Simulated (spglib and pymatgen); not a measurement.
K3ClO in Pnma

Space group Pnma (No. 62); a = 7.312 Å, b = 10.230 Å, c = 7.162 Å, α = 90.00°, β = 90.00°, γ = 90.00°

```json
[
 {"atom": "K", "site": "4c", "symmetry": ".m.", "x": "0.0234", "y": "0.2500", "z": "0.5683"},
 {"atom": "K", "site": "8d", "symmetry": "1", "x": "0.2044", "y": "0.0361", "z": "0.2038"},
 {"atom": "Cl", "site": "4c", "symmetry": ".m.", "x": "0.4545", "y": "0.2500", "z": "0.4914"},
 {"atom": "O", "site": "4b", "symmetry": "-1", "x": "0.0000", "y": "0.0000", "z": "0.5000"}
]
```

Describe the stacking of atomic layers parallel to (010) and the surface mesh of an ideal cut.

Surface mesh 7.162 Å × 7.312 Å, angle 90.0°, area 52.37 Å². The stacking repeats (up to a lateral shift) every 10.230 Å. Layers (atoms within 0.1 Å grouped), per mesh:

| layer | height (Å) | atoms | gap to next (Å) |
|---|---|---|---|
| 1 | 0.00 | Cl2 K2 | 2.19 |
| 2 | 2.19 | K2 | 0.37 |
| 3 | 2.56 | O2 | 0.37 |
| 4 | 2.93 | K2 | 2.19 |
| 5 | 5.11 | Cl2 K2 | 2.19 |
| 6 | 7.30 | K2 | 0.37 |
| 7 | 7.67 | O2 | 0.37 |
| 8 | 8.04 | K2 | 2.19 |

Coordinates from mp-572291 of the Materials Project (computed, not measured). Analysis: spglib and pymatgen, 0.01 Å.
